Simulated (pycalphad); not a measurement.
All values are pycalphad results on the COST 507 light-alloy database (1999) (1 atm), not direct measurements. The data set is of 1999 and partly superseded. Amounts are mole fractions of atoms. Diffusion is slow at the low end, where real alloys seldom reach equilibrium.

### Question
Give the equilibrium state of Al-37.12W (at.%) at 727 °C.

### Answer
AL4W, fraction 0.763, with 20.0 W at.%; bcc, fraction 0.237, with 92.2 W at.%.

### Question
Give the equilibrium state of Al-37.12W (at.%) at 2327 °C.

### Answer
liquid, fraction 0.942, with 33.6 W at.%; bcc, fraction 0.058, with 94.3 W at.%.

Database names, with the compositions (at.%) that they take in these runs: AL4W: Al 80 W 20.
